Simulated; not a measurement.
The gradient vanishes at this geometry of [ZrF2(CH3)]+ (point group Cs).

```xyz
7

Zr     0.5725     0.9913    -0.5355
F      2.2323     0.8357     0.2474
F     -0.3927     2.3510     0.2466
C     -0.4603    -0.7973    -0.0265
H     -0.7307    -1.2647    -0.9919
H      0.1635    -1.5050     0.5295
H     -1.3845    -0.6108     0.5303
```
Charge +1, spin multiplicity 1.

**Question.** Minimum or saddle, according to PBE0-D3(BJ)/def2-TZVP with def2 ECPs, restricted?

**Answer.** First-order saddle, 52i cm⁻¹. Modes (cm⁻¹): 52i, 140, 167, 173, 405, 528, 580, 751, 757, 1191, 1357, 1385 (the lowest ones). The lowest imaginary mode moves mainly H5, H7, H6. Stepping along it and relaxing lowers the energy by 0.91 kJ/mol: the bonds are kept, in a shape that is pyramidal, angles summing to 319° (that point against this one: another conformation, F–Zr–C–H torsions 58/61/177° against 4/121°), and the point group is then Cs (minimum). The finite-difference Hessian keeps the D3 coordination weights fixed.
